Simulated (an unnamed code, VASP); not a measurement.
# GaP: VASP beside the unnamed code

Wanted: the spread between two codes on one cell, functional and k mesh. The cell comes out of the VASP series on this material, whose earlier steps may have relaxed, scaled or displaced it; both programs get it as it stands.

Main program and level: unnamed code; plane waves, with VASP 6.6.1 beside it; relaxation of cell and atoms at PBEsol with D3(BJ).

**1. The structure**

The structure is cubic, space group F-43m (No. 216). Conventional cell: a = 5.388 Å, b = 5.388 Å, c = 5.388 Å, α = 90.00°, β = 90.00°, γ = 90.00°. Nearest to Ga lie 4 P at 2.33 Å. Nearest to P lie 4 Ga at 2.33 Å. Farther neighbours are not listed.

As a file:

```
Ga P
1.0
     0.00000    2.69409    2.69409
     2.69409    0.00000    2.69409
     2.69409    2.69409    0.00000
Ga P
1 1
Cartesian
  0.0000 0.0000 0.0000
  4.0411 4.0411 4.0411
```

**2. VASP: relaxation of cell and atoms, PBEsol with D3(BJ)**

The relaxed volume is the usual yardstick between codes: its relative difference is about their pressure difference at one cell divided by the bulk modulus.

Lines of VASP's logs that name or quote its potential files are left out.

INCAR

```
SYSTEM = GaP
PREC = Accurate
ENCUT = 450
EDIFF = 1E-07
NELM = 100
ISMEAR = 0
SIGMA = 0.03
LREAL = .FALSE.
ALGO = Normal
GGA = PS
IVDW = 12
LORBIT = 11
LWAVE = .FALSE.
LCHARG = .FALSE.
KPAR = 2
IBRION = 2
NSW = 50
ISIF = 3
EDIFFG = -0.002
```

POSCAR

```
GaP
1.0
    0.0000000000      2.6940938672      2.6940938672
    2.6940938672      0.0000000000      2.6940938672
    2.6940938672      2.6940938672      0.0000000000
Ga P
1 1
Direct
    0.0000000000      0.0000000000      0.0000000000
    0.7500000000      0.7500000000      0.7500000000
```

KPOINTS

```
Automatic mesh
0
Gamma
8 8 8
0 0 0
```

The projector-augmented-wave data sets are Ga_d and P (PBE family, release 64).

Started as:

```bash
$ mpirun -np 2 vasp_std
```

Numbers of over 12 decimals in the logs are rounded to 6 here.

The log of the run:

```text
[banner, memory and clock lines left out]
running    2 mpi-ranks, on    1 nodes
 distrk:  each k-point on    1 cores,    2 groups
 distr:  one band on    1 cores,    1 groups

 POSCAR found type information on POSCAR GaP
 POSCAR found :  2 types and       2 ions
|                                                                             |
|               ----> ADVICE to this user running VASP <----                  |
|                                                                             |
|     You enforced a specific xc type in the INCAR file but a different       |
|     [... a line on the potential file left out ...]
|     I HOPE YOU KNOW WHAT YOU ARE DOING!                                     |
|                                                                             |

 LDA part: xc-table for (Slater+PW92), standard interpolation
 POSCAR, INCAR and KPOINTS ok, starting setup
 FFT: planning ... GRIDC
 FFT: planning ... GRID_SOFT
 FFT: planning ... GRID
 WAVECAR not read
 entering main loop
       N       E                     dE             d eps       ncg     rms          rms(c)
DAV:   1     0.743373226484E+02    0.74337E+02   -0.87373E+03   762   0.183E+03
DAV:   2    -0.467765997715E+01   -0.79015E+02   -0.76218E+02   829   0.307E+02
DAV:   3    -0.101201176310E+02   -0.54425E+01   -0.54108E+01   949   0.712E+01
DAV:   4    -0.102097943829E+02   -0.89677E-01   -0.89627E-01   915   0.101E+01
DAV:   5    -0.102116574097E+02   -0.18630E-02   -0.18630E-02   942   0.122E+00    0.429E+00
DAV:   6    -0.995760733544E+01    0.25405E+00   -0.44310E-01  1165   0.145E+01    0.273E+00
DAV:   7    -0.991597497425E+01    0.41632E-01   -0.10685E-01  1032   0.287E+00    0.103E+00
DAV:   8    -0.991304071530E+01    0.29343E-02   -0.13579E-02   894   0.170E+00    0.173E-01
DAV:   9    -0.991316900026E+01   -0.12828E-03   -0.11793E-03  1048   0.614E-01    0.660E-02
DAV:  10    -0.991318567249E+01   -0.16672E-04   -0.73952E-05   900   0.842E-02    0.261E-02
DAV:  11    -0.991321088547E+01   -0.25213E-04   -0.27038E-05   864   0.628E-02    0.415E-03
DAV:  12    -0.991321080841E+01    0.77058E-07   -0.17269E-06   992   0.195E-02    0.426E-03
DAV:  13    -0.991321093157E+01   -0.12316E-06   -0.28425E-07   843   0.466E-03    0.117E-03
DAV:  14    -0.991321089458E+01    0.36994E-07   -0.16636E-08   487   0.172E-03
   1 F= -.10495382E+02 E0= -.10495382E+02  d E =-.104954E+02
 curvature:   0.00 expect dE= 0.000E+00 dE for cont linesearch  0.000E+00
 trial: gam= 0.00000 g(F)=  0.293E-46 g(S)=  0.193E-05 ort = 0.000E+00 (trialstep = 0.100E+01)
 search vector abs. value=  0.193E-05
 bond charge predicted
       N       E                     dE             d eps       ncg     rms          rms(c)
DAV:   1    -0.991301719434E+01    0.19374E-03   -0.28146E-04  1009   0.366E-01    0.274E-02
DAV:   2    -0.991300030959E+01    0.16885E-04   -0.30645E-05   949   0.144E-01    0.123E-02
DAV:   3    -0.991299631073E+01    0.39989E-05   -0.48576E-06  1004   0.495E-02    0.294E-03
DAV:   4    -0.991299603852E+01    0.27221E-06   -0.48843E-07   796   0.108E-02    0.116E-03
DAV:   5    -0.991299604945E+01   -0.10929E-07   -0.29950E-08   392   0.273E-03
   2 F= -.10495383E+02 E0= -.10495383E+02  d E =-.662083E-06
 trial-energy change:   -0.000001  1 .order    0.000000   -0.000002    0.000002
 step:   0.7051(harm=  0.4490)  dis= 0.00000  next Energy=   -10.495383 (dE=-0.988E-06)
 bond charge predicted
       N       E                     dE             d eps       ncg     rms          rms(c)
DAV:   1    -0.991306170676E+01   -0.65668E-04   -0.24272E-05  1009   0.107E-01    0.814E-03
DAV:   2    -0.991306025666E+01    0.14501E-05   -0.26892E-06   954   0.427E-02    0.365E-03
DAV:   3    -0.991305984795E+01    0.40871E-06   -0.41124E-07   749   0.147E-02    0.850E-04
DAV:   4    -0.991305977983E+01    0.68125E-07   -0.52165E-08   452   0.342E-03
   3 F= -.10495383E+02 E0= -.10495383E+02  d E =-.826882E-06
 curvature:  -0.18 expect dE=-0.104E-06 dE for cont linesearch -0.104E-06
 trial: gam=-0.24704 g(F)=  0.194E-47 g(S)=  0.592E-06 ort = 0.107E-05 (trialstep = 0.941E+00)
 search vector abs. value=  0.182E-06
 reached required accuracy - stopping structural energy minimisation
```

Hardware: 2 MPI ranks of Intel Xeon 6975P-C (Granite Rapids), shared host.

Parts of OUTCAR (step 2):

```text
ion  position               nearest neighbor table
   1  0.000  0.000  0.000-   2 2.33   2 2.33   2 2.33   2 2.33
   2  0.750  0.750  0.750-   1 2.33   1 2.33   1 2.33   1 2.33

  LATTYP: Found a face centered cubic cell.
 ALAT       =     5.3881877344

 Subroutine GETGRP returns: Found 24 space group operations
 (whereof 24 operations were pure point group operations)

The static configuration has the point symmetry T_d .

 Found     29 irreducible k-points:

   k-points           NKPTS =     29   k-points in BZ     NKDIM =     29   number of bands    NBANDS=     13

   dimension x,y,z NGX =    28 NGY =   28 NGZ =   28
   dimension x,y,z NGXF=    56 NGYF=   56 NGZF=   56

   ENCUT  =  450.0 eV  33.07 Ry    5.75 a.u.   6.59  6.59  6.59*2*pi/ulx,y,z

   NELECT =      18.0000    total number of electrons

 k-points in reciprocal lattice and weights: Automatic mesh
   0.00000000  0.00000000  0.00000000       0.002
   0.12500000  0.00000000  0.00000000       0.016
   0.25000000  0.00000000  0.00000000       0.016
   0.37500000  0.00000000  0.00000000       0.016
   0.50000000  0.00000000  0.00000000       0.008
   0.12500000  0.12500000  0.00000000       0.012
   0.25000000  0.12500000  0.00000000       0.047
   0.37500000  0.12500000  0.00000000       0.047
   0.50000000  0.12500000  0.00000000       0.047
[...]
-0.37500000  0.50000000  0.12500000       0.023
  -0.25000000  0.50000000  0.25000000       0.012

 Edisp (eV)   -0.58239

 average (electrostatic) potential at core
       1 -64.8787       2 -83.0622

 E-fermi :   5.1277

 k-point     1 :       0.0000    0.0000    0.0000
  band No.  band energies     occupation
    ...
      5      -9.5635      2.00000
      6      -7.8624      2.00000
      7       4.9300      2.00000
      8       4.9300      2.00000
      9       4.9300      2.00000
     10       6.9683      0.00000
     11       8.7461      0.00000
     12       8.7461      0.00000
     13       8.7461      0.00000

 k-point     2 :       0.1250    0.0000    0.0000
  band No.  band energies     occupation
    ...
      5      -9.5635      2.00000
      6      -7.6487      2.00000
      7       3.2691      2.00000
      8       4.6831      2.00000
      9       4.6831      2.00000
     10       7.4998      0.00000
     11       9.1160      0.00000
     12       9.1160      0.00000
     13       9.4116      0.00000

 k-point     3 :       0.2500    0.0000    0.0000
  band No.  band energies     occupation
    ...
      5      -9.5620      2.00000
      6      -7.0432      2.00000
      7       0.9355      2.00000
      8       4.2248      2.00000
      9       4.2248      2.00000
     10       7.1245      0.00000
     11       9.6339      0.00000
     12       9.6339      0.00000
     13      11.3721      0.00000

 Edisp (eV)   -0.58232

  Total      -0.00286    -0.00286    -0.00286     0.00000     0.00000     0.00000
  in kB      -0.11724    -0.11724    -0.11724     0.00000     0.00000     0.00000
  external pressure =       -0.12 kB  Pullay stress =        0.00 kB

  energy-cutoff  :      450.00
  volume of cell :       39.10
      direct lattice vectors                 reciprocal lattice vectors
    -0.000000000  2.693857416  2.693857416    -0.185607448  0.185607448  0.185607448
     2.693857416  0.000000000  2.693857416     0.185607448 -0.185607448  0.185607448
     2.693857416  2.693857416  0.000000000     0.185607448  0.185607448 -0.185607448

 POSITION                                       TOTAL-FORCE (eV/Angst)
 -----------------------------------------------------------------------------------
      0.00000      0.00000      0.00000         0.000000      0.000000      0.000000
      4.04079      4.04079      4.04079        -0.000000     -0.000000     -0.000000
 -----------------------------------------------------------------------------------
    total drift:                               -0.000000     -0.000000     -0.000000

  FREE ENERGIE OF THE ION-ELECTRON SYSTEM (eV)
  ---------------------------------------------------
  free  energy   TOTEN  =       -10.4953831605 eV

  energy  without entropy=      -10.4953831605  energy(sigma->0) =      -10.49538316

 reached required accuracy - stopping structural energy minimisation

 total charge
# of ion       s       p       d       tot
------------------------------------------
    1        0.867   0.893  10.020  11.780
    2        1.016   1.530   0.000   2.546
--------------------------------------------------
tot          1.883   2.423  10.020  14.326

[... 3 further parts left out ...]
```

CONTCAR:

```
GaP
   1.00000000000000
    -0.0000000000000000    2.6938574158368205    2.6938574158368205
     2.6938574158368205    0.0000000000000000    2.6938574158368205
     2.6938574158368205    2.6938574158368205    0.0000000000000000
  Ga              P
     1     1
Direct
     0.0000000000000000    0.0000000000000000    0.0000000000000000
     0.7500000000000000    0.7500000000000000    0.7500000000000000
```

The run keeps the 24 symmetry operations of its start, so it cannot find a distortion of lower symmetry.

**3. The unnamed code: relaxation of cell and atoms, PBEsol with D3(BJ)**

The unnamed code runs on its default PAW (the set named soft_2) files.

The same cell, functional, mesh and smearing now go to the unnamed code, which takes its cutoff from its data sets.

input.yaml

```yaml
crystal:
  lattice:
    - [0.0, 2.6940938672, 2.6940938672]
    - [2.6940938672, 0.0, 2.6940938672]
    - [2.6940938672, 2.6940938672, 0.0]
  atoms:
    - { symbol: Ga, position: [0.0, 0.0, 0.0] }
    - { symbol: P, position: [0.75, 0.75, 0.75] }
hamiltonian:
  xc: pbesol
  pseudopotentials: { kind: paw }
  dispersion: d3bj
kpoints:
  mp_grid: { grid: [8, 8, 8] }
scf:
  occupations: { method: gaussian, width: 0.03 }
relax:
  f_tol: 0.01
  max_steps: 60
  cell: { stress_tol: 0.05 }
output:
  forces: true
  stress: true
```

Started as:

```bash
$ dft run input.yaml --threads 4 --pin off --max-ram 9216MiB --backend cpu --events-out ev --progress --plain --runs-dir out
```

The log of the run:

```text
Engine: dft, aarch64-unknown-linux-gnu
Pseudopotentials: kind: paw
Pseudopotential: Ga, paw, valence charge 13, recommended cutoff 420 eV (normal), Ga.paw
Pseudopotential: P, paw, valence charge 5, recommended cutoff 420 eV (normal), P.paw
Functional definition: PBEsol
  exchange = pbesol_x
  correlation = pbesol_c
Crystal: 2 atoms, lattice volume = 39.108 Å³
Basis set: ecut = 420 eV, 749 PW (Γ), exchange–correlation on 54×54×54 points (8 copies of the dense FFT grid, shifted against one another)
Bands: 13, of which v1, the nominal top of the filled ones, is band 9 counted from 1 (8 counted from 0)
Symmetry: 24 space group operations
Space group: F-43m (ITA 216), of the structure as read, at distance tolerance 3.4e-5 Å
k-points: 29 of 512 (time reversal used)
Non-local potential: Ga, projectors of the file, l = 0: 2, l = 1: 2, l = 2: 3, l = 3: 1
Non-local potential: P, projectors of the file, l = 0: 2, l = 1: 2, l = 2: 2
PAW form: soft (Blöchl's): semilocal exchange-correlation on the pseudo side does not see the compensation charge
PAW frozen core: Ga, regenerated for the run's functional, and the local potential with it (the file was generated under x = pbe(κ = 0.804, μ = 0.219515), c = pbe(β = 0.066725))
PAW frozen core: P, regenerated for the run's functional, and the local potential with it (the file was generated under x = pbe(κ = 0.804, μ = 0.219515), c = pbe(β = 0.066725))
PAW one-centre angular grid: Ga, 590 points (default); XC on 64 Gauss nodes
PAW one-centre angular grid: P, 110 points (default); XC on 64 Gauss nodes
Initial density: superposition of atomic densities (neutral atoms: chi_scale 0, normalization atom), corrected by the library's trained network
Initial wavefunctions: pseudopotential atomic-orbital guess
Functional: x = pbesol(κ = 0.804, μ = 0.123457), c = pbesol(β = 0.046)
SCF iter   1: F=—  HF=-4484.633698 eV  |F-HF|=—  |Δ(HF+E_count)|=         —  Δρ=4.48e-3  dr2=1.24e-2  ethr=1.77e-3  ⟨swp⟩=6.3  Hψ=2537  notcnv=0
preconditioner: auto → none  [insulator: Δε(μ)=1.379 eV  Ē_g=15.586 eV  σ=0.030 eV  W_gap=1.00  n_scr=14 (ndim 8)  ℏωp=25.2 eV  f_vac=0.009  D(μ)=0.00/eV (n_scr^D=0)  ε∞_Penn≈3.6]
SCF iter   2: F=—  HF=-4484.628822 eV  |F-HF|=—  |Δ(HF+E_count)|=   4.88e-3  Δρ=1.80e-3  dr2=9.22e-4  ethr=6.87e-5  ⟨swp⟩=3.2  Hψ=889  notcnv=0
SCF iter   3: F=—  HF=-4484.628645 eV  |F-HF|=—  |Δ(HF+E_count)|=   1.77e-4  Δρ=4.96e-4  dr2=1.02e-4  ethr=5.12e-6  ⟨swp⟩=2.0  Hψ=738  notcnv=0
SCF iter   4: F=—  HF=-4484.628615 eV  |F-HF|=—  |Δ(HF+E_count)|=   3.00e-5  Δρ=2.57e-4  dr2=1.62e-5  ethr=5.67e-7  ⟨swp⟩=2.0  Hψ=636  notcnv=0
SCF iter   5: F=—  HF=-4484.628623 eV  |F-HF|=—  |Δ(HF+E_count)|=   8.64e-6  Δρ=3.80e-5  dr2=2.86e-7  ethr=9.03e-8  ⟨swp⟩=2.0  Hψ=468  notcnv=0
SCF iter   6: F=-4484.628624 eV  HF=-4484.628624 eV  |F-HF|=1.36e-8  |Δ(HF+E_count)|=   2.88e-7  Δρ=8.27e-6  dr2=1.32e-8  ethr=5.56e-10  ⟨swp⟩=5.0  Hψ=1346  notcnv=0
SCF 1 converged in 6 iterations: F = -4484.628624 eV  dr2 = 1.32e-8
  greatest PAW one-centre occupation: 0.994 electrons in one spin orbital (limit 2), on the Ga atom at site 0 (counted from 0), in its partial waves of l = 2
relax step   1: F+E_penalty+E_count = -4484.62862362 eV  Δ(F+E_penalty+E_count) = +0.000e0 eV  max|allowed force component| = 2.405e-16 eV/Å  Δτ_max = 0.0000 Å  P = +0.157 GPa  Ω = 39.108 Å³  (6 SCF iters, dr2 threshold 1.00e-7 eV, accepted)
[...]
relax step   2: F+E_penalty+E_count = -4484.62864045 eV  Δ(F+E_penalty+E_count) = -1.682e-5 eV  max|allowed force component| = 5.204e-17 eV/Å  Δτ_max = 0.0000 Å  P = +0.049 GPa  Ω = 39.154 Å³  energy of the carried Pulay correction = -1.279e-5 eV  (3 SCF iters, dr2 threshold 6.13e-8 eV, accepted)
[...]
relax step   3: F+E_penalty+E_count = -4484.62865299 eV  Δ(F+E_penalty+E_count) = -1.254e-5 eV  max|allowed force component| = 9.714e-17 eV/Å  Δτ_max = 0.0000 Å  P = +0.049 GPa  Ω = 39.154 Å³  stress off target by 4.91e-2 GPa  SCF on the basis re-selected at this cell (its energy is not comparable with the rows above)  (4 SCF iters)
basis re-selected at this cell: Δ(F+E_penalty+E_count) = -1.254e-5 eV, ΔP = +0.000 GPa vs the last step (what re-selecting the basis moved, of the pressure what is left beyond the Pulay correction that the steps carried, after the strain that the cell walked since its last selection, with what the two solves' SCF thresholds leave and, on support functions, any second-order correction that the steps lacked; it is no m [...]
SCF converged after 4 iterations
Free energy (F): -4484.628653 eV
Harris-Foulkes:  -4484.628653 eV  (|F-HF|=3.64e-12)
Internal energy: -4484.628653 eV  (E = F + TS)
E sigma→0 (E₀):  -4484.628653 eV
Fermi energy:    8.145164 eV
--- Per-component energies (eV) ---
  E_band       = -54.113415
  E_kinetic    = 187.167852
  E_local      = -2179.319468  (includes V_loc(G=0)·N_el)
  E_nonlocal   = 460.099360
  E_hartree    = 1008.057800
  E_xc         = -130.223706
  E_vxc        = -119.722796  (∫ρ·V_xc dr)
  E_paw        = -2503.435579  (= ΣΔE_a)
  E_vpaw       = -418.454022  (= ΣTr[D̂ρ^β])
  E_aug_tail   = -0.000122  (compensation charges beyond the density's cutoff)
  E_ewald      = -1327.302214
  E_disp       = -0.581650  (pairwise vdW)
  E_core_change = 0.909074  (= ΣΔE_core)
  E_smearing   = -0.000000  (= −TS)
  E_closure    = 0.000000  (closes the sum)
  Σ components = -4484.628653   (vs F -4484.628653, Δ=0.00e0)
--- Forces (eV/Å), atoms counted from 1 ---
  atom   1  Ga    -0.00000000     0.00000000     0.00000000
  atom   2  P      0.00000000    -0.00000000    -0.00000000
  max |Σ_I F_I| component: 6.48e-17 eV/Å
--- Stress (GPa, compression-positive) ---
        0.049086      -0.000000       0.000000
        0.000000       0.049086       0.000000
       -0.000000       0.000000       0.049086
  P = ⅓ Tr σ = 0.0491 GPa (0.491 kbar)
--- Relaxed structure (2 steps of the walk, 2 accepted, 1 SCFs on fresh bases) ---
  F+E_penalty+E_count = -4484.62865299 eV   max|allowed force component| = 9.714e-17 eV/Å   (the final SCF, on the basis selected at the relaxed cell)
  cell:  # Å, volume = 39.1545 Å³
    - [0, 2.695155, 2.695155]
    - [2.695155, 0, 2.695155]
    - [2.695155, 2.695155, 0]
  atoms:
    - { symbol: Ga, position: [0, 0, 0] }
    - { symbol: P, position: [0.75, 0.75, 0.75] }
```

Elapsed: 1.3 s, on 4 threads of Arm Neoverse V2, shared host; peak memory 0.32 GiB; 4.1 s of CPU time.

**4. Side by side**

Known differences besides the PAW data sets themselves: both relaxations stop at a tolerance, which leaves soft axes loose, and VASP keeps its plane-wave basis; the cutoff is 420 eV in the unnamed code and 450 eV in VASP; the unnamed code makes its cores anew for this functional, VASP keeps those of its PBE data sets; VASP leaves aspherical gradient terms in its spheres out (LASPH is not set), the unnamed code keeps them; the unnamed code adds a Pulay correction to the stress that steers its cell, VASP none. Total energies have different zeros and are not compared.

The two programs side by side:

```csv
quantity,unnamed code,VASP,difference
volume (Å³),39.15,39.10,+0.14 %
"edge a after relaxation, in the typed setting (Å)",3.812,3.810,+0.05 %
```

The walks stopped with 0.05 GPa left in the unnamed code and -0.01 GPa in VASP; each walk ends within a tolerance, so the volume difference is uncertain by about these residues over the bulk modulus, most in soft cells.

**5. What came out**

| Property | Result |
| --- | --- |
| difference in volume (relaxation of cell and atoms, PBEsol with D3(BJ)) | 0.14 % |

**Reading.** The difference in volume is 0.14 % (relaxation of cell and atoms, PBEsol with D3(BJ)), within the 1.2 % picked in this series as the mark of a large difference, as far as the stopping tolerances let one tell. Differences of this kind measure data sets and numerical settings, not the functional's error against experiment.

[Lines on the potential files, build, host, timing and source positions are cut from VASP's logs without a mark.]

[Logs are printed without paths, hosts, clocks, repeated set-up lines and the standing remarks that a program may print on its own settings, such as how far it seeks lower states.]

[Hosts, paths, dates, database ids (printed as entryN), source tags and the programs' standing remarks are cut or masked in the printed files.]
